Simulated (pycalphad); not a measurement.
Effect of Mo content in Ti-Mo

Source of the numbers: pycalphad with the COST 507 light-alloy database (1999); pressure 1 atm. The data set is of 1999 and partly superseded. Phase fractions are per mole of atoms.

```tsv
alloy	liquidus (K)	first solid	solidus (K)	phases at 1130 K
Ti-0.12Mo (at.%)	1942	bcc	1942	hcp 0.96, bcc 0.04
Ti-0.24Mo (at.%)	1943	bcc	1942	hcp 0.84, bcc 0.16
Ti-0.37Mo (at.%)	1943	bcc	[?]	[?]
Ti-0.49Mo (at.%)	1944	bcc	1944	hcp 0.59, bcc 0.41
Ti-0.98Mo (at.%)	1948	bcc	1946	bcc 0.91, hcp 0.09
```

**Question.** Complete the blanks.

**Answer.** 
- Ti-0.37Mo (at.%), solidus (K): 1943
- Ti-0.37Mo (at.%), phases at 1130 K: hcp 0.71, bcc 0.29
